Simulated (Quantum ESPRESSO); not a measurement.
# BaHfO3(001), BaO on both faces: a series in the number of cells, part 3 of 16

Aim: how the results for BaHfO3(001), BaO on both faces change with the number of cells.

Quantum ESPRESSO 7.5; plane-wave DFT, PBE, GBRV ultrasoft pseudopotentials.

So far. Step 2 (Relaxing cell and ions of the reference):  The last row is no step: it is a fresh SCF in the final cell with a new plane-wave basis, -0 meV from the row before.

### 4. Relaxing the ions, 1 cells

What the set-up leaves free in this member is relaxed.

System of this step: BaHfO3(001), BaO on both faces, 1 cells. The cell holds 7 atoms: 2 Ba, 4 O and 1 Hf. Cell: a = 4.204 Å, b = 4.204 Å, c = 20.219 Å, α = 90.0°, β = 90.0°, γ = 90.0°. It derives from BaHfO3. Vacuum lies along c.

Input file m0.relax.in:

```
&control
  prefix = 'm0.relax'
  outdir = './out'
  pseudo_dir = './pseudo'
  nstep = 90
  forc_conv_thr = 6e-05
  calculation = 'relax'
  etot_conv_thr = 1e-07
/
&system
  ibrav = 0
  nat = 7
  ntyp = 3
  ecutwfc = 40
  ecutrho = 200
  occupations = 'fixed'
/
&electrons
  conv_thr = 1e-10
  mixing_beta = 0.4
  electron_maxstep = 120
/
&ions
/
ATOMIC_SPECIES
  Ba  137.3270  ba_pbe_v1.uspp.F.UPF
  O   15.9990  o_pbe_v1.2.uspp.F.UPF
  Hf  178.4900  hf_pbe_v1.uspp.F.UPF
CELL_PARAMETERS angstrom
  4.20402568300000 0.00000000000000 0.00000000000000
  0.00000000000000 4.20402568300000 0.00000000000000
  0.00000000000000 0.00000000000000 20.21936161823809
ATOMIC_POSITIONS crystal
  Ba  0.000000000000 0.000000000000 0.396039603960
  O   0.500000000000 0.500000000000 0.396039603960
  Hf  0.500000000000 0.500000000000 0.500000000000
  O   0.500000000000 0.000000000000 0.500000000000
  O   0.000000000000 0.500000000000 0.500000000000
  Ba  0.000000000000 0.000000000000 0.603960396040
  O   0.500000000000 0.500000000000 0.603960396040
K_POINTS automatic
  4 4 1 0 0 0
```

The run is started by

```bash
OMP_NUM_THREADS=1 mpirun -n 8 pw.x -nk 1 -in m0.relax.in > m0.relax.out
```

Output:

```text
[banner, memory and clock lines left out]
Program PWSCF v.7.5 starts

          URL

     Message from routine setup:
     using ibrav=0 with symmetry is DISCOURAGED, use correct ibrav instead

     bravais-lattice index     =            0
     lattice parameter (alat)  =       7.9445  a.u.
     unit-cell volume          =    2411.5416 (a.u.)^3
     number of atoms/cell      =            7
     number of atomic types    =            3
     number of electrons       =        56.00
     number of Kohn-Sham states=           28
     kinetic-energy cutoff     =      40.0000  Ry
     charge density cutoff     =     200.0000  Ry
     scf convergence threshold =      1.0E-10
     mixing beta               =       0.4000
     number of iterations used =            8  plain     mixing
     energy convergence thresh.=      1.0E-07
     force convergence thresh. =      6.0E-05
     Exchange-correlation= SLA  PW   PBE  PBE
                           (   1   4   3   4   0   0   0)
     nstep                     =           90

     celldm(1)=   7.944457  celldm(2)=   0.000000  celldm(3)=   0.000000
     celldm(4)=   0.000000  celldm(5)=   0.000000  celldm(6)=   0.000000

     crystal axes: (cart. coord. in units of alat)
               a(1) = (   1.000000   0.000000   0.000000 )
               a(2) = (   0.000000   1.000000   0.000000 )
               a(3) = (   0.000000   0.000000   4.809524 )

     reciprocal axes: (cart. coord. in units 2 pi/alat)
               b(1) = (  1.000000  0.000000  0.000000 )
               b(2) = (  0.000000  1.000000  0.000000 )
               b(3) = (  0.000000  0.000000  0.207921 )

     PseudoPot. # 1 for Ba read from file:
     ./pseudo/ba_pbe_v1.uspp.F.UPF
     Pseudo is Ultrasoft + core correction, Zval = 10.0
     Generated by new atomic code, or converted to UPF format
     Using radial grid of  907 points,  7 beta functions with:
                l(1) =   0
                l(2) =   0
                l(3) =   1
                l(4) =   1
                l(5) =   2
                l(6) =   2
                l(7) =   3
     Q(r) pseudized with  6 coefficients,  rinner =    1.700   1.700   1.700
                                                       1.700   1.700   1.700
                                                       1.700

     PseudoPot. # 2 for O  read from file:
     ./pseudo/o_pbe_v1.2.uspp.F.UPF
     Pseudo is Ultrasoft + core correction, Zval =  6.0
     Generated by new atomic code, or converted to UPF format
     Using radial grid of  737 points,  5 beta functions with:
                l(1) =   0
                l(2) =   0
                l(3) =   1
                l(4) =   1
                l(5) =   2
     Q(r) pseudized with  8 coefficients,  rinner =    0.900   0.900   0.900
                                                       0.900   0.900

     PseudoPot. # 3 for Hf read from file:
     ./pseudo/hf_pbe_v1.uspp.F.UPF
     Pseudo is Ultrasoft + core correction, Zval = 12.0
     Generated by new atomic code, or converted to UPF format
     Using radial grid of  921 points,  8 beta functions with:
                l(1) =   0
                l(2) =   0
                l(3) =   0
                l(4) =   1
                l(5) =   1
                l(6) =   2
                l(7) =   2
                l(8) =   3
     Q(r) pseudized with  6 coefficients,  rinner =    1.200   1.200   1.200
                                                       1.200   1.200   1.200
                                                       1.200

     atomic species   valence    mass     pseudopotential
     Ba               10.00   137.32700     Ba( 1.00)
     O                 6.00    15.99900     O ( 1.00)
     Hf               12.00   178.49000     Hf( 1.00)

     16 Sym. Ops., with inversion, found

   Cartesian axes

     site n.     atom                  positions (alat units)
         1        Ba     tau(   1) = (   0.0000000   0.0000000   1.9047619  )
         2        O      tau(   2) = (   0.5000000   0.5000000   1.9047619  )
         3        Hf     tau(   3) = (   0.5000000   0.5000000   2.4047619  )
         4        O      tau(   4) = (   0.5000000   0.0000000   2.4047619  )
         5        O      tau(   5) = (   0.0000000   0.5000000   2.4047619  )
         6        Ba     tau(   6) = (   0.0000000   0.0000000   2.9047619  )
         7        O      tau(   7) = (   0.5000000   0.5000000   2.9047619  )

     number of k points=     6
                       cart. coord. in units 2pi/alat
        k(    1) = (   0.0000000   0.0000000   0.0000000), wk =   0.1250000
        k(    2) = (   0.0000000   0.2500000   0.0000000), wk =   0.5000000
        k(    3) = (   0.0000000  -0.5000000   0.0000000), wk =   0.2500000
        k(    4) = (   0.2500000   0.2500000   0.0000000), wk =   0.5000000
        k(    5) = (   0.2500000  -0.5000000   0.0000000), wk =   0.5000000
        k(    6) = (  -0.5000000  -0.5000000   0.0000000), wk =   0.1250000

     Dense  grid:   115089 G-vectors     FFT dimensions: (  36,  36, 180)

     Smooth grid:    82225 G-vectors     FFT dimensions: (  32,  32, 160)

     Check: negative core charge=   -0.000011

     Initial potential from superposition of free atoms

     starting charge      53.9700, renormalised to      56.0000

     negative rho (up, down):  3.107E-01 0.000E+00
     Starting wfcs are   55 randomized atomic wfcs

     per-process dynamical memory:    33.0 Mb

     Self-consistent Calculation

     iteration #  1     ecut=    40.00 Ry     beta= 0.40
     Davidson diagonalization with overlap
     ethr =  1.00E-02,  avg # of iterations =  2.0

     negative rho (up, down):  3.007E-01 0.000E+00

     total energy              =    -429.02575955 Ry
     estimated scf accuracy    <       2.80486392 Ry

     iteration #  2     ecut=    40.00 Ry     beta= 0.40
     Davidson diagonalization with overlap
     ethr =  5.01E-03,  avg # of iterations =  2.2

     negative rho (up, down):  2.968E-01 0.000E+00

     total energy              =    -429.65002936 Ry
     estimated scf accuracy    <       0.29483155 Ry

     iteration #  3     ecut=    40.00 Ry     beta= 0.40
     Davidson diagonalization with overlap
     ethr =  5.26E-04,  avg # of iterations =  2.3

     negative rho (up, down):  2.926E-01 0.000E+00

     total energy              =    -429.65091854 Ry
     estimated scf accuracy    <       0.06645794 Ry

     iteration #  4     ecut=    40.00 Ry     beta= 0.40
     Davidson diagonalization with overlap
     ethr =  1.19E-04,  avg # of iterations =  2.7

     negative rho (up, down):  2.922E-01 0.000E+00

     total energy              =    -429.66111594 Ry
[...]
atom    1 type  1   force =     0.00000000    0.00000000   -0.00003663
     atom    2 type  2   force =     0.00000000    0.00000000   -0.00000731
     atom    3 type  3   force =     0.00000000    0.00000000    0.00000000
     atom    4 type  2   force =     0.00000000    0.00000000    0.00000000
     atom    5 type  2   force =     0.00000000    0.00000000    0.00000000
     atom    6 type  1   force =     0.00000000    0.00000000    0.00003663
     atom    7 type  2   force =     0.00000000    0.00000000    0.00000731

     Total force =     0.000053     Total SCF correction =     0.000001
     Energy error            =      3.9E-07 Ry
     Gradient error          =      3.7E-05 Ry/Bohr

     number of scf cycles    =   9
     number of bfgs steps    =   8

     energy             old  =    -429.6692364385 Ry
     energy             new  =    -429.6692368321 Ry

     CASE: energy            _new < energy            _old

     new trust radius        =       0.0002586228 bohr
     new conv_thr            =            1.0E-12 Ry

ATOMIC_POSITIONS (crystal)
Ba               0.0000000000        0.0000000000        0.4010001073
O                0.5000000000        0.5000000000        0.3967009639
Hf               0.5000000000        0.5000000000        0.5000000000
O                0.5000000000        0.0000000000        0.5000000000
O                0.0000000000        0.5000000000        0.5000000000
Ba               0.0000000000        0.0000000000        0.5989998927
O                0.5000000000        0.5000000000        0.6032990361

     XML data file
     NEW-OLD atomic charge density approx. for the potential

     Check: negative core charge=   -0.000011

     negative rho (up, down):  2.917E-01 0.000E+00

     per-process dynamical memory:    63.1 Mb

     Self-consistent Calculation

     iteration #  1     ecut=    40.00 Ry     beta= 0.40
     Davidson diagonalization with overlap
     ethr =  1.00E-06,  avg # of iterations =  2.0

     Threshold (ethr) on eigenvalues was too large:
     Diagonalizing with lowered threshold

     Davidson diagonalization with overlap
     ethr =  2.55E-11,  avg # of iterations =  5.0

     negative rho (up, down):  2.917E-01 0.000E+00

     total energy              =    -429.66923684 Ry
     estimated scf accuracy    <          5.0E-09 Ry

     iteration #  2     ecut=    40.00 Ry     beta= 0.40
     Davidson diagonalization with overlap
     ethr =  8.85E-12,  avg # of iterations =  3.0

     negative rho (up, down):  2.917E-01 0.000E+00

     total energy              =    -429.66923684 Ry
     estimated scf accuracy    <          8.1E-10 Ry

     iteration #  3     ecut=    40.00 Ry     beta= 0.40
     Davidson diagonalization with overlap
     ethr =  1.44E-12,  avg # of iterations =  2.0

     negative rho (up, down):  2.917E-01 0.000E+00

     total energy              =    -429.66923684 Ry
     estimated scf accuracy    <          1.7E-10 Ry

     iteration #  4     ecut=    40.00 Ry     beta= 0.40
     Davidson diagonalization with overlap
     ethr =  3.12E-13,  avg # of iterations =  2.2

     negative rho (up, down):  2.917E-01 0.000E+00

     total energy              =    -429.66923684 Ry
     estimated scf accuracy    <          1.2E-11 Ry

     iteration #  5     ecut=    40.00 Ry     beta= 0.40
     Davidson diagonalization with overlap
     ethr =  1.00E-13,  avg # of iterations =  2.3

     negative rho (up, down):  2.917E-01 0.000E+00

     total energy              =    -429.66923684 Ry
     estimated scf accuracy    <          2.2E-12 Ry

     iteration #  6     ecut=    40.00 Ry     beta= 0.40
     Davidson diagonalization with overlap
     ethr =  1.00E-13,  avg # of iterations =  1.2

     negative rho (up, down):  2.917E-01 0.000E+00

     End of self-consistent calculation

          k = 0.0000 0.0000 0.0000 ( 10189 PWs)   bands (ev):

   -59.2877 -28.1282 -28.1282 -28.0063 -25.4975 -25.4484 -16.4158 -15.8666
   -14.4404 -13.9325 -10.7693 -10.6812 -10.4879 -10.4879 -10.4267 -10.4267
    -1.6878  -1.6878  -1.2967  -1.2116  -1.1099  -0.4656  -0.4656  -0.1166
    -0.1166   0.5124   0.5664   0.5664

          k = 0.0000 0.2500 0.0000 ( 10264 PWs)   bands (ev):

   -59.2875 -28.1938 -28.1262 -28.0017 -25.4710 -25.4356 -16.2549 -15.6472
   -14.5156 -14.0333 -10.7864 -10.7408 -10.4573 -10.4467 -10.3842 -10.3713
    -2.4950  -2.0616  -1.8074  -1.2297  -1.1980  -1.0117  -0.8679  -0.4724
    -0.0543   0.2258   0.3175   0.6680

          k = 0.0000-0.5000 0.0000 ( 10308 PWs)   bands (ev):

   -59.2874 -28.2573 -28.1241 -27.9971 -25.4448 -25.4228 -16.2105 -15.2779
   -14.5802 -14.1339 -10.8377 -10.7099 -10.4620 -10.4261 -10.3407 -10.3108
    -3.6327  -2.5658  -1.9566  -1.2473  -1.2223  -1.1611  -1.1460  -0.7933
    -0.4679   0.1097   0.4885   0.5938

          k = 0.2500 0.2500 0.0000 ( 10309 PWs)   bands (ev):

   -59.2874 -28.1919 -28.1883 -27.9982 -25.4519 -25.4216 -15.9169 -15.5905
   -14.5184 -14.0365 -10.9111 -10.7098 -10.6613 -10.5625 -10.4044 -10.3161
    -2.7001  -2.2814  -2.1283  -1.9991  -1.7056  -1.0978  -0.6770  -0.2157
    -0.1424   0.3937   0.4139   0.6394

          k = 0.2500-0.5000 0.0000 ( 10314 PWs)   bands (ev):

   -59.2872 -28.2522 -28.1864 -27.9947 -25.4328 -25.4074 -15.7854 -15.2862
   -14.5237 -14.0454 -11.0006 -10.6861 -10.6697 -10.6100 -10.4919 -10.4710
    -3.6714  -2.6025  -2.3688  -2.2034  -1.7070  -1.1048  -0.4924  -0.0562
     0.0031   0.1422   0.4908   0.5986

          k =-0.5000-0.5000 0.0000 ( 10352 PWs)   bands (ev):

   -59.2870 -28.2471 -28.2471 -27.9923 -25.4207 -25.3919 -15.2975 -15.2975
   -14.4867 -13.9477 -11.0879 -10.8817 -10.8817 -10.6338 -10.6269 -10.6269
    -3.9236  -3.3579  -2.9087  -1.9501  -1.9501  -1.0504  -0.0258   0.4116
     0.4116   0.5112   0.5766   0.5766

     highest occupied level (ev):     0.6680

!    total energy              =    -429.66923684 Ry
     estimated scf accuracy    <          4.1E-13 Ry

     The total energy is the sum of the following terms:
     one-electron contribution =   -2160.92800801 Ry
     hartree contribution      =    1094.90352433 Ry
     xc contribution           =    -160.68577655 Ry
     ewald contribution        =     797.04102338 Ry

     convergence has been achieved in   6 iterations

     negative rho (up, down):  2.917E-01 0.000E+00

     Forces acting on atoms (cartesian axes, Ry/au):

     atom    1 type  1   force =     0.00000000    0.00000000    0.00000022
     atom    2 type  2   force =     0.00000000    0.00000000   -0.00000074
     atom    3 type  3   force =     0.00000000    0.00000000    0.00000000
     atom    4 type  2   force =     0.00000000    0.00000000    0.00000000
     atom    5 type  2   force =     0.00000000    0.00000000    0.00000000
     atom    6 type  1   force =     0.00000000    0.00000000   -0.00000022
     atom    7 type  2   force =     0.00000000    0.00000000    0.00000074

     Total force =     0.000001     Total SCF correction =     0.000002
     SCF correction compared to forces is large: reduce conv_thr to get better values
     Energy error            =      1.0E-08 Ry
     Gradient error          =      7.4E-07 Ry/Bohr

     bfgs converged in  10 scf cycles and   9 bfgs steps
     (criteria: energy <  1.0E-07 Ry, force <  6.0E-05 Ry/Bohr)

     End of BFGS Geometry Optimization

     Final energy             =    -429.6692368422 Ry

     File ./out/m0.relax.bfgs deleted, as requested
Begin final coordinates

ATOMIC_POSITIONS (crystal)
Ba               0.0000000000        0.0000000000        0.4010001073
O                0.5000000000        0.5000000000        0.3967009639
Hf               0.5000000000        0.5000000000        0.5000000000
O                0.5000000000        0.0000000000        0.5000000000
O                0.0000000000        0.5000000000        0.5000000000
Ba               0.0000000000        0.0000000000        0.5989998927
O                0.5000000000        0.5000000000        0.6032990361
End final coordinates

     XML data file, charge density, pseudopotentials, collected wavefunctions

                                        0.00s GPU  (    2546 calls)
```

Wall time 79 s (8 MPI ranks of Arm Neoverse V2, shared host); peak memory 1.3 GiB.

The steps of the relaxation:

```
step  energy less that of the first step (eV)  largest force (eV/Å)
   1                                   0.0000                0.7049
   2                                  -0.0198                0.5860
   3                                  -0.0366                0.4615
   4                                  -0.0543                0.2809
   5                                  -0.0665                0.2128
   6                                  -0.0683                0.1669
   7                                  -0.0699                0.0599
   8                                  -0.0701                0.0067
   9                                  -0.0701                0.0009
  10                                  -0.0701                0.0000
```

The atoms that moved most (Å):

```
atom     dx     dy      dz  length
 Ba1  0.000  0.000   0.100   0.100
 Ba6  0.000  0.000  -0.100   0.100
  O7  0.000  0.000  -0.013   0.013
  O2  0.000  0.000   0.013   0.013
```

The relaxed structure:

```cif
data_structure
_symmetry_space_group_name_H-M 'P 1'
_symmetry_Int_Tables_number 1
_cell_length_a 4.2040
_cell_length_b 4.2040
_cell_length_c 20.2194
_cell_angle_alpha 90.000
_cell_angle_beta 90.000
_cell_angle_gamma 90.000
_cell_volume 357.35
loop_
_atom_site_label
_atom_site_type_symbol
_atom_site_fract_x
_atom_site_fract_y
_atom_site_fract_z
_atom_site_occupancy
Ba1 Ba 0.00000 0.00000 0.40100 1
O2 O 0.50000 0.50000 0.39670 1
Hf3 Hf 0.50000 0.50000 0.50000 1
O4 O 0.50000 0.00000 0.50000 1
O5 O 0.00000 0.50000 0.50000 1
Ba6 Ba 0.00000 0.00000 0.59900 1
O7 O 0.50000 0.50000 0.60330 1
```

The relaxation lowers the energy by 10 meV an atom.

Read from the output:

```
free energy                    : -5845.9478 eV
valence top, on the run's zero : 0.668 eV
```

[end of part 3 of 16]

[Logs are printed without paths, hosts, clocks, repeated set-up lines and the standing remarks that a program may print on its own settings, such as how far it seeks lower states.]

[Hosts, paths, dates, database ids (printed as entryN), source tags and the programs' standing remarks are cut or masked in the printed files.]

[Maps of the electrostatic potential energy from the unnamed code leave out the sawtooth potential of an applied field or a dipole correction, so their vacuum need not be flat; planar profiles and work functions include it.]
